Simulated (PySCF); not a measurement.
Gas-phase reaction: AlBr3 + HBr = AlH + 2 Br2

Method: PySCF energies plus ideal-gas RRHO corrections (1 bar). The comparison is the NASA 1993 polynomial table, which mixes measured and estimated data. After a fit of one offset per element over all species, the range-separated, M06-2X, PBE0/def2-QZVP and CCSD(T)/def2-TZVPP enthalpies, where run, lie to one side of the table for AlBr3 (-15 kJ/mol), AlH (-36 kJ/mol): a fault of the table's entry, another state or a shared error of the levels is possible; this was not checked at source. † marks an energy on the PBE0/def2-TZVP geometry and frequencies; other levels use their own. 6-31G* has spherical d functions here. All species are closed-shell singlets. B3LYP is the form with VWN-RPA correlation. Br: all electrons, no relativistic terms. The harmonic model lacks anharmonicity and excited electronic states, which grow with temperature; levels with a mode under 35 cm⁻¹ are left out. Soft modes under 120 cm⁻¹ make the harmonic entropy rough for AlBr3. The table's entry may be an old estimate for AlBr3, AlH (not checked at source).

ΔH° and ΔS° at 298 K: table 768 kJ, 131 J/K; B3LYP/def2-TZVP† 725 kJ, 131 J/K; HF/6-31G* 781 kJ, 133 J/K; PBE/def2-SVP 742 kJ, 132 J/K.

**Question.** With the heat capacities included, give log10 K at 500, 800, 1200, 1400, 1800 K for each.

**Answer.** 
| T (K) | table | B3LYP/def2-TZVP† | HF/6-31G* | PBE/def2-SVP |
|---|---|---|---|---|
| 500 | -73.4 | -68.9 | -74.6 | -70.6 |
| 800 | -43.4 | -40.6 | -44.1 | -41.6 |
| 1200 | -26.7 | -24.9 | -27.2 | -25.6 |
| 1400 | -22.0 | -20.4 | -22.4 | -21.0 |
| 1800 | -15.7 | -14.4 | -16.0 | -14.9 |
Ten kJ in ΔG° is worth 1.04 decades in K at 500 K and 0.29 at 1800 K. Holding ΔH° and ΔS° at their 298 K values would give -15.5 (table), -14.2 (B3LYP/def2-TZVP†), -15.7 (HF/6-31G*) at 1800 K.
